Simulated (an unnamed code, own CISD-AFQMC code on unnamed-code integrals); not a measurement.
C2H4, SMILES `[CH]C` (lower triplet) (charge 0, multiplicity 3). This triplet lies 0.19 eV below the relaxed singlet at the level frozen-core CCSD(T)/cc-pVTZ // B3LYP-D3(BJ)/def2-TZVP (unnamed code).

Cartesian coordinates (Å):
```xyz
6

C      0.9644    -0.2594     0.3477
C     -0.4262     0.0384     0.0191
H      1.9089    -0.1377    -0.1628
H     -1.0935    -0.2493     0.8375
H     -0.7654    -0.5020    -0.8764
H     -0.5882     1.1101    -0.1652
```
Charge 0, spin multiplicity 3.

Frozen-core correlation energies in cc-pVDZ at a geometry from B3LYP-D3(BJ)/def2-TZVP, on an HF energy of -77.97037 Ha (<S^2> = 2.02). Wave-function levels are from the unnamed code, the walk from an own CISD-AFQMC code on the unnamed code integrals (time step 0.005/Ha, trial state from CCSD amplitudes, largest double 0.03).

```csv
level,correlation energy (mHa)
MP2,-233.7
CCSD,-268.1
CCSD(T),-274.4
CCSDT(Q),-275.5
```

**Question.** What correlation energy does phaseless AFQMC give, and where does it lie among these levels?

**Answer.** -275.4 ± 0.2 mHa (one standard error). AFQMC minus each level: MP2 -41.7 mHa, CCSD -7.3 mHa, CCSD(T) -0.9 mHa, CCSDT(Q) +0.1 mHa.
